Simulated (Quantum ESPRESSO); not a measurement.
# LiMnSe2: which magnetic order is lowest, part 2 of 3

Aim: find out which collinear order of LiMnSe2 costs least.

Quantum ESPRESSO 7.5; LDA with U = 3.2 eV on Mn d (ortho-atomic projectors); plane waves with GBRV 1.5 LDA potentials, no spin-orbit coupling.

So far, absolute magnetization (μB): step 2 (run 1 (ferro +)) 4.99.

## 3. Run 2, typed as antiferro q=(0,1/2,0) +−

The cell is doubled to 8 atoms to hold this order. The wavevector q is in fractions of the reciprocal vectors of the crystal's primitive cell, as the cells of these inputs are built from it; moments change sign between cells as cos(2π q·R).

pw.in reads:

```
&CONTROL
  calculation = 'scf'
  prefix = 'pwscf'
  outdir = './tmp'
  pseudo_dir = './pseudo'
  disk_io = 'nowf'
/
&SYSTEM
  ibrav = 0
  celldm(1) = 8
  nat = 8
  ntyp = 4
  ecutwfc = 40
  ecutrho = 280
  nbnd = 41
  occupations = 'smearing'
  smearing = 'fd'
  degauss = 0.00367493
  nspin = 2
  starting_magnetization(1) = 0
  starting_magnetization(2) = 0.3
  starting_magnetization(3) = -0.3
  starting_magnetization(4) = 0
/
&ELECTRONS
  conv_thr = 1.6d-08
  electron_maxstep = 150
  mixing_beta = 0.3
/
ATOMIC_SPECIES
Li      6.9400 li_lda_v1.4.uspp.F.UPF
Mn1    54.9380 mn_lda_v1.5.uspp.F.UPF
Mn2    54.9380 mn_lda_v1.5.uspp.F.UPF
Se     78.9710 se_lda_v1.uspp.F.UPF
CELL_PARAMETERS alat
   0.9433092554632    0.0000000000000    0.0000000000000
  -0.9433092554632    1.6338595576983    0.0000000000000
   0.0000000000000    0.0000000000000    1.5522189128257
ATOMIC_POSITIONS crystal
Li      0.0000000000    0.0000000000    0.8227000000
Li      0.0000000000    0.5000000000    0.8227000000
Mn1     0.3333333300    0.3333333350    0.3416460000
Mn2     0.3333333300    0.8333333350    0.3416460000
Se      0.3333333300    0.3333333350    0.9905950000
Se      0.3333333300    0.8333333350    0.9905950000
Se      0.6666666700    0.1666666650    0.4932590000
Se      0.6666666700    0.6666666650    0.4932590000
K_POINTS automatic
6 3 6 0 0 0
HUBBARD {ortho-atomic}
U Mn1-3d 3.2000
U Mn2-3d 3.2000
```

Started as:

```bash
OMP_NUM_THREADS=1 mpirun -n 2 pw.x -nk 2 -in pw.in > pw.out
```

Output:

```text
[banner, memory and clock lines left out]
Program PWSCF v.7.5 starts

     Message from routine setup:
     using ibrav=0 with symmetry is DISCOURAGED, use correct ibrav instead

     bravais-lattice index     =            0
     lattice parameter (alat)  =       8.0000  a.u.
     unit-cell volume          =    1224.8749 (a.u.)^3
     number of atoms/cell      =            8
     number of atomic types    =            4
     number of electrons       =        60.00
     number of Kohn-Sham states=           41
     kinetic-energy cutoff     =      40.0000  Ry
     charge density cutoff     =     280.0000  Ry
     scf convergence threshold =      1.6E-08
     mixing beta               =       0.3000
     number of iterations used =            8  plain     mixing
     Exchange-correlation= SLA  PZ   NOGX NOGC
                           (   1   1   0   0   0   0   0)
     Hubbard projectors: ortho-atomic
     Hubbard parameters of DFT+U (Dudarev formulation) in eV:
     U(Mn1-3d) =  3.2000
     U(Mn2-3d) =  3.2000

     Internal variables: lda_plus_u =T, lda_plus_u_kind = 0

     Internal variables: orbital_resolved =F, hub_pot_fix =F, apply_U = F

     celldm(1)=   8.000000  celldm(2)=   0.000000  celldm(3)=   0.000000
     celldm(4)=   0.000000  celldm(5)=   0.000000  celldm(6)=   0.000000

     crystal axes: (cart. coord. in units of alat)
               a(1) = (   0.943309   0.000000   0.000000 )
               a(2) = (  -0.943309   1.633860   0.000000 )
               a(3) = (   0.000000   0.000000   1.552219 )

     reciprocal axes: (cart. coord. in units 2 pi/alat)
               b(1) = (  1.060098  0.612048 -0.000000 )
               b(2) = (  0.000000  0.612048  0.000000 )
               b(3) = (  0.000000 -0.000000  0.644239 )

     PseudoPot. # 1 for Li read from file:
     li_lda_v1.4.uspp.F.UPF
     Pseudo is Ultrasoft, Zval =  3.0

     PseudoPot. # 2 for Mn read from file:
     mn_lda_v1.5.uspp.F.UPF
     Pseudo is Ultrasoft + core correction, Zval = 15.0

     PseudoPot. # 3 for Mn read from file:
     mn_lda_v1.5.uspp.F.UPF
     Pseudo is Ultrasoft + core correction, Zval = 15.0

     PseudoPot. # 4 for Se read from file:
     se_lda_v1.uspp.F.UPF
     Pseudo is Ultrasoft + core correction, Zval =  6.0

     atomic species   valence    mass     pseudopotential
     Li                3.00     6.94000     Li( 1.00)
     Mn1              15.00    54.93800     Mn( 1.00)
     Mn2              15.00    54.93800     Mn( 1.00)
     Se                6.00    78.97100     Se( 1.00)

     Starting magnetic structure
     atomic species   magnetization
     Li              0.000
     Mn1             0.300
     Mn2            -0.300
     Se              0.000

      2 Sym. Ops. (no inversion) found

   Cartesian axes

     site n.     atom                  positions (alat units)
         1        Li     tau(   1) = (   0.0000000   0.0000000   1.2770105  )
         2        Li     tau(   2) = (  -0.4716546   0.8169298   1.2770105  )
         3        Mn1    tau(   3) = (  -0.0000000   0.5446199   0.5303094  )
         4        Mn2    tau(   4) = (  -0.4716546   1.3615496   0.5303094  )
         5        Se     tau(   5) = (  -0.0000000   0.5446199   1.5376203  )
         6        Se     tau(   6) = (  -0.4716546   1.3615496   1.5376203  )
         7        Se     tau(   7) = (   0.4716546   0.2723099   0.7656459  )
         8        Se     tau(   8) = (   0.0000000   1.0892397   0.7656459  )

     number of k points=    40  Fermi-Dirac smearing, width (Ry)=  0.0037
                       cart. coord. in units 2pi/alat
        k(    1) = (   0.0000000   0.0000000   0.0000000), wk =   0.0092593
        k(    2) = (   0.0000000   0.0000000   0.1073732), wk =   0.0185185
        k(    3) = (   0.0000000   0.0000000   0.2147463), wk =   0.0185185
        k(    4) = (   0.0000000   0.0000000  -0.3221195), wk =   0.0092593
        k(    5) = (   0.0000000   0.2040159   0.0000000), wk =   0.0185185
        [... 35 further k-points ...]

     Dense  grid:    96819 G-vectors     FFT dimensions: (  45,  81,  72)

     Smooth grid:    41907 G-vectors     FFT dimensions: (  32,  64,  50)

     Check: negative core charge=   -0.000016
     Generating pointlists ...
     new r_m :   0.2491 (alat units)  1.9924 (a.u.) for type    1
     new r_m :   0.2248 (alat units)  1.7982 (a.u.) for type    2
     new r_m :   0.2248 (alat units)  1.7982 (a.u.) for type    3
     new r_m :   0.2248 (alat units)  1.7982 (a.u.) for type    4

     Initial potential from superposition of free atoms

     starting charge      58.0981, renormalised to      60.0000

     STARTING HUBBARD OCCUPATIONS:

     =================== HUBBARD OCCUPATIONS ===================
     ------------------------ ATOM    3 ------------------------
     Tr[ns(  3)] (up, down, total) =   5.00000  0.00000  5.00000
     Atomic magnetic moment for atom   3 =   5.00000
     [... lines left out ...]
     ------------------------ ATOM    4 ------------------------
     Tr[ns(  4)] (up, down, total) =   0.00000  5.00000  5.00000
     Atomic magnetic moment for atom   4 =  -5.00000
     [... lines left out ...]
     Number of occupied Hubbard levels =   10.0000

     Atomic wfc used for Hubbard projectors are orthogonalized

     Starting wfcs are   52 randomized atomic wfcs

     Self-consistent Calculation

     iteration #  1     ecut=    40.00 Ry     beta= 0.30
     Davidson diagonalization with overlap
     ethr =  1.00E-02,  avg # of iterations =  4.6

     =================== HUBBARD OCCUPATIONS ===================
     ------------------------ ATOM    3 ------------------------
     Tr[ns(  3)] (up, down, total) =   3.85625  0.16687  4.02312
     Atomic magnetic moment for atom   3 =   3.68939
     [... lines left out ...]
     ------------------------ ATOM    4 ------------------------
     Tr[ns(  4)] (up, down, total) =   0.16684  3.85611  4.02295
     Atomic magnetic moment for atom   4 =  -3.68927
     [... lines left out ...]
     Number of occupied Hubbard levels =    8.0461

     total energy              =    -622.01401787 Ry
     estimated scf accuracy    <       6.17863723 Ry

     total magnetization       =     0.00 Bohr mag/cell
     absolute magnetization    =     7.83 Bohr mag/cell

     iteration #  2     ecut=    40.00 Ry     beta= 0.30
     Davidson diagonalization with overlap
     ethr =  1.00E-02,  avg # of iterations =  4.2

     total energy              =    -621.83014155 Ry
     estimated scf accuracy    <      12.84283054 Ry

     total magnetization       =    -0.00 Bohr mag/cell
     absolute magnetization    =     5.05 Bohr mag/cell

     [... further iterations left out ...]

     iteration # 16     ecut=    40.00 Ry     beta= 0.30
     Davidson diagonalization with overlap
     ethr =  1.81E-10,  avg # of iterations =  3.7

     negative rho (up, down):  0.000E+00 8.723E-05

     total energy              =    -623.76504939 Ry
     estimated scf accuracy    <       0.00000002 Ry

     total magnetization       =     0.00 Bohr mag/cell
     absolute magnetization    =     9.60 Bohr mag/cell

     iteration # 17     ecut=    40.00 Ry     beta= 0.30
     Davidson diagonalization with overlap
     ethr =  3.32E-11,  avg # of iterations =  4.6

     negative rho (up, down):  0.000E+00 8.725E-05

     Magnetic moment per site  (integrated on atomic sphere of radius R)
     atom   1 (R=0.249)  charge=  2.3067  magn=  0.0052
     atom   2 (R=0.249)  charge=  2.3066  magn= -0.0052
     atom   3 (R=0.225)  charge= 12.7494  magn=  3.9438
     atom   4 (R=0.225)  charge= 12.7495  magn= -3.9438
     atom   5 (R=0.225)  charge=  3.2016  magn= -0.1402
     atom   6 (R=0.225)  charge=  3.2018  magn=  0.1402
     atom   7 (R=0.225)  charge=  3.2115  magn= -0.0553
     atom   8 (R=0.225)  charge=  3.2113  magn=  0.0553

     End of self-consistent calculation

     =================== HUBBARD OCCUPATIONS ===================
     ------------------------ ATOM    3 ------------------------
     Tr[ns(  3)] (up, down, total) =   4.84933  0.49329  5.34262
     Atomic magnetic moment for atom   3 =   4.35604
     [... lines left out ...]
     ------------------------ ATOM    4 ------------------------
     Tr[ns(  4)] (up, down, total) =   0.49330  4.84933  5.34263
     Atomic magnetic moment for atom   4 =  -4.35604
     [... lines left out ...]
     Number of occupied Hubbard levels =   10.6852

     [... lines left out ...]
     the Fermi energy is     4.1208 ev

!    total energy              =    -623.76504940 Ry
     estimated scf accuracy    <          2.6E-09 Ry
     smearing contrib. (-TS)   =      -0.00366636 Ry
     internal energy E=F+TS    =    -623.76138304 Ry

     The total energy is F=E-TS. E is the sum of the following terms:
     one-electron contribution =    -404.71895317 Ry
     hartree contribution      =     214.56536130 Ry
     xc contribution           =    -176.17771269 Ry
     ewald contribution        =    -257.56660255 Ry
     Hubbard energy            =       0.13652406 Ry

     total magnetization       =     0.00 Bohr mag/cell
     absolute magnetization    =     9.60 Bohr mag/cell

     convergence has been achieved in  17 iterations
```

Elapsed: 5.3 min, on 2 MPI ranks of Arm Neoverse V1, shared host; peak memory 0.86 GiB.

Spin moment in the atom's sphere by atom:

```
atom  spin moment in the atom's sphere (μB)
 Li1                                   0.01
 Li2                                  -0.01
 Mn3                                   3.94
 Mn4                                  -3.94
 Se5                                  -0.14
 Se6                                   0.14
 Se7                                  -0.06
 Se8                                   0.06
```

Numbers from this step:

```yaml
smearing_term_ts: 0.04988 eV
magnetization: 0 μB
absolute_magnetization: 9.601 μB
final_state: antiferromagnetic
```

## 4. Run 3 (no spin polarisation)

pw.in reads:

```
&CONTROL
  calculation = 'scf'
  prefix = 'pwscf'
  outdir = './tmp'
  pseudo_dir = './pseudo'
  disk_io = 'nowf'
/
&SYSTEM
  ibrav = 0
  celldm(1) = 8
  nat = 4
  ntyp = 3
  ecutwfc = 40
  ecutrho = 280
  nbnd = 23
  occupations = 'smearing'
  smearing = 'fd'
  degauss = 0.00367493
/
&ELECTRONS
  conv_thr = 8d-09
  electron_maxstep = 150
  mixing_beta = 0.3
/
ATOMIC_SPECIES
Li      6.9400 li_lda_v1.4.uspp.F.UPF
Mn     54.9380 mn_lda_v1.5.uspp.F.UPF
Se     78.9710 se_lda_v1.uspp.F.UPF
CELL_PARAMETERS alat
   0.9433092554632    0.0000000000000    0.0000000000000
  -0.4716546277316    0.8169297788492    0.0000000000000
   0.0000000000000    0.0000000000000    1.5522189128257
ATOMIC_POSITIONS crystal
Li      0.0000000000    0.0000000000    0.8227000000
Mn      0.3333333300    0.6666666700    0.3416460000
Se      0.3333333300    0.6666666700    0.9905950000
Se      0.6666666700    0.3333333300    0.4932590000
K_POINTS automatic
6 6 6 0 0 0
HUBBARD {ortho-atomic}
U Mn-3d 3.2000
```

Output:

```text
     [... lines left out ...]
Program PWSCF v.7.5 starts
     [... lines left out ...]
     number of atoms/cell      =            4
     [... lines left out ...]
     number of electrons       =        30.00
     number of Kohn-Sham states=           23
     kinetic-energy cutoff     =      40.0000  Ry
     charge density cutoff     =     280.0000  Ry
     scf convergence threshold =      8.0E-09
     [... lines left out ...]
      6 Sym. Ops. (no inversion) found
     [... lines left out ...]
     number of k points=    34  Fermi-Dirac smearing, width (Ry)=  0.0037
     [... lines left out ...]
     iteration # 20     ecut=    40.00 Ry     beta= 0.30
     [... lines left out ...]
     Tr[ns(  2)] =   5.71632
     [... lines left out ...]
     the Fermi energy is     4.5986 ev
!    total energy              =    -311.67812723 Ry
     estimated scf accuracy    <          7.3E-10 Ry
     smearing contrib. (-TS)   =      -0.00093900 Ry
     [... lines left out ...]
     convergence has been achieved in  20 iterations
```

Elapsed: 36 s, on 2 MPI ranks; peak memory 0.36 GiB.

This step gave:

| Item | Value |
| --- | --- |
| smearing term TS | 0.01278 eV |
| final state | non-magnetic (no spin polarisation) |

## 5. An input with a fault

As a test, an input with a fault in it is run.

pw.in reads:

```
&CONTROL
  calculation = 'scf'
  prefix = 'pwscf'
  outdir = './tmp'
  pseudo_dir = './pseudo'
  disk_io = 'nowf'
/
&SYSTEM
  ibrav = 0
  nat = 4
  ntyp = 3
  ecutwfc = 40
  ecutrho = 280
  nbnd = 25
  occupations = 'smearing'
  smearing = 'fd'
  degauss = 0.00367493
  nspin = 2
  starting_magnetization(1) = 0
  starting_magnetization(2) = 0.3
  starting_magnetization(3) = 0
/
&ELECTRONS
  conv_thr = 8d-09
  electron_maxstep = 100
  mixing_beta = 0.3
/
ATOMIC_SPECIES
Li      6.9400 li_lda_v1.4.uspp.F.UPF
Mn     54.9380 mn_lda_v1.5.uspp.F.UPF
Se     78.9710 se_lda_v1.uspp.F.UPF
CELL_PARAMETERS angstrom
   3.9934220866    0.0000000000    0.0000000000
  -1.9967110433    3.4584049750    0.0000000000
   0.0000000000    0.0000000000    6.5711910000
ATOMIC_POSITIONS crystal
Li      0.0000000000    0.0000000000    0.8227000000
Mn      0.3333333300    0.6666666700    0.3416460000
Se      0.3333333300    0.6666666700    0.9905950000
Se      0.6666666700    0.3333333300    0.4932590000
K_POINTS automatic
6 6 6 0 0 0
HUBBARD {ortho-atomic}
U Mn-3d 25.0000
```

Output:

```text
[banner, memory and clock lines left out]
Program PWSCF v.7.5 starts

     Message from routine setup:
     using ibrav=0 with symmetry is DISCOURAGED, use correct ibrav instead

     bravais-lattice index     =            0
     lattice parameter (alat)  =       7.5465  a.u.
     unit-cell volume          =     612.4375 (a.u.)^3
     number of atoms/cell      =            4
     number of atomic types    =            3
     number of electrons       =        30.00
     number of Kohn-Sham states=           25
     kinetic-energy cutoff     =      40.0000  Ry
     charge density cutoff     =     280.0000  Ry
     scf convergence threshold =      8.0E-09
     mixing beta               =       0.3000
     number of iterations used =            8  plain     mixing
     Exchange-correlation= SLA  PZ   NOGX NOGC
                           (   1   1   0   0   0   0   0)
     Hubbard projectors: ortho-atomic
     Hubbard parameters of DFT+U (Dudarev formulation) in eV:
     U(Mn-3d) = 25.0000

     Internal variables: lda_plus_u =T, lda_plus_u_kind = 0

     Internal variables: orbital_resolved =F, hub_pot_fix =F, apply_U = F

     [... lines left out ...]
     PseudoPot. # 1 for Li read from file:
     li_lda_v1.4.uspp.F.UPF
     Pseudo is Ultrasoft, Zval =  3.0

     PseudoPot. # 2 for Mn read from file:
     mn_lda_v1.5.uspp.F.UPF
     Pseudo is Ultrasoft + core correction, Zval = 15.0

     PseudoPot. # 3 for Se read from file:
     se_lda_v1.uspp.F.UPF
     Pseudo is Ultrasoft + core correction, Zval =  6.0

     atomic species   valence    mass     pseudopotential
     Li                3.00     6.94000     Li( 1.00)
     Mn               15.00    54.93800     Mn( 1.00)
     Se                6.00    78.97100     Se( 1.00)

     Starting magnetic structure
     atomic species   magnetization
     Li              0.000
     Mn              0.300
     Se              0.000

      6 Sym. Ops. (no inversion) found

   Cartesian axes

     site n.     atom                  positions (alat units)
         1        Li     tau(   1) = (   0.0000000   0.0000000   1.3537559  )
         2        Mn     tau(   2) = (  -0.0000000   0.5773503   0.5621798  )
         3        Se     tau(   3) = (  -0.0000000   0.5773503   1.6300278  )
         4        Se     tau(   4) = (   0.5000000   0.2886751   0.8116595  )

     number of k points=    34  Fermi-Dirac smearing, width (Ry)=  0.0037

     Dense  grid:    48373 G-vectors     FFT dimensions: (  45,  45,  72)

     Smooth grid:    20929 G-vectors     FFT dimensions: (  32,  32,  50)

     Check: negative core charge=   -0.000016
     Generating pointlists ...
     new r_m :   0.2640 (alat units)  1.9924 (a.u.) for type    1
     new r_m :   0.2383 (alat units)  1.7982 (a.u.) for type    2
     new r_m :   0.2383 (alat units)  1.7982 (a.u.) for type    3

     Initial potential from superposition of free atoms

     starting charge      29.0491, renormalised to      30.0000

     STARTING HUBBARD OCCUPATIONS:

     =================== HUBBARD OCCUPATIONS ===================
     ------------------------ ATOM    2 ------------------------
     Tr[ns(  2)] (up, down, total) =   5.00000  0.00000  5.00000
     Atomic magnetic moment for atom   2 =   5.00000
     [... lines left out ...]
     Number of occupied Hubbard levels =    5.0000

     Atomic wfc used for Hubbard projectors are orthogonalized

     Starting wfcs are   26 randomized atomic wfcs

     Self-consistent Calculation

     iteration #  1     ecut=    40.00 Ry     beta= 0.30
     Davidson diagonalization with overlap
     ethr =  1.00E-02,  avg # of iterations =  6.2

     =================== HUBBARD OCCUPATIONS ===================
     ------------------------ ATOM    2 ------------------------
     Tr[ns(  2)] (up, down, total) =   4.89832  0.03678  4.93511
     Atomic magnetic moment for atom   2 =   4.86154
     [... lines left out ...]
     Number of occupied Hubbard levels =    4.9351

     total energy              =    -311.53419638 Ry
     estimated scf accuracy    <       1.06062565 Ry

     total magnetization       =     4.37 Bohr mag/cell
     absolute magnetization    =     5.29 Bohr mag/cell

     [... further iterations left out ...]

     iteration # 14     ecut=    40.00 Ry     beta= 0.30
     Davidson diagonalization with overlap
     ethr =  3.01E-11,  avg # of iterations =  3.9

     negative rho (up, down):  0.000E+00 3.529E-04

     Magnetic moment per site  (integrated on atomic sphere of radius R)
     atom   1 (R=0.264)  charge=  2.3080  magn= -0.0127
     atom   2 (R=0.238)  charge= 12.6916  magn=  4.4454
     atom   3 (R=0.238)  charge=  3.2135  magn= -0.1881
     atom   4 (R=0.238)  charge=  3.2525  magn= -0.1705

     End of self-consistent calculation

     =================== HUBBARD OCCUPATIONS ===================
     ------------------------ ATOM    2 ------------------------
     Tr[ns(  2)] (up, down, total) =   4.98229  0.05403  5.03632
     Atomic magnetic moment for atom   2 =   4.92826
     [... lines left out ...]
     Number of occupied Hubbard levels =    5.0363

     [... lines left out ...]
     the Fermi energy is     4.0923 ev

!    total energy              =    -311.72464691 Ry
     estimated scf accuracy    <          3.9E-09 Ry
     smearing contrib. (-TS)   =      -0.00199363 Ry
     internal energy E=F+TS    =    -311.72265329 Ry

     The total energy is F=E-TS. E is the sum of the following terms:
     one-electron contribution =    -201.60514851 Ry
     hartree contribution      =     106.80281894 Ry
     xc contribution           =     -88.20220892 Ry
     ewald contribution        =    -128.78330127 Ry
     Hubbard energy            =       0.06518647 Ry

     total magnetization       =     4.37 Bohr mag/cell
     absolute magnetization    =     5.64 Bohr mag/cell

     convergence has been achieved in  14 iterations
```

Wall time 57 s (2 MPI ranks); peak memory 0.42 GiB; 1.9 min of CPU time.

Convergence was reached, yet the input spoils the result.

The fault in the input: an enormous U.

The two runs compared:

```
                   quantity  this run  same start on sound input  difference
        largest moment (μB)    4.4454                     3.9608       0.485
         magnetization (μB)     4.366                       4.01       0.356
absolute magnetization (μB)     5.635                      4.989       0.646
```

The two runs differ clearly in the absolute magnetization: 5.63 μB against 4.99 μB.

(Part 2 of 3 ends here.)

[Logs and program files are shortened in this print: banners, set-up blocks, solver, clock and traceback lines can be left out without a mark of their own.]

[Logs are printed without paths, hosts, clocks, repeated set-up lines and the standing remarks that a program may print on its own settings, such as how far it seeks lower states.]

[Hosts, paths, dates, database ids (printed as entryN), source tags and the programs' standing remarks are cut or masked in the printed files.]

[Where a cell is said to come from a database of computed structures, the database is the Materials Project.]
